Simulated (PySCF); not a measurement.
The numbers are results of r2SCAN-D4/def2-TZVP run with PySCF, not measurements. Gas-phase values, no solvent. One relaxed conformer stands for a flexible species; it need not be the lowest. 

Reference species (SMILES): `C(/OC)(=N\[H])N` (neutral, multiplicity 1).

| Quantity | Value |
|---|---|
| HOMO | -5.98 eV |
| HOMO–LUMO gap | 6.68 eV |

Changed species: `NCNC=O`.

Question: Give the shifts of the HOMO and HOMO–LUMO gap.

Answer: the HOMO stays essentially unchanged; the HOMO–LUMO gap decreases by 0.99 eV, to 5.69 eV.
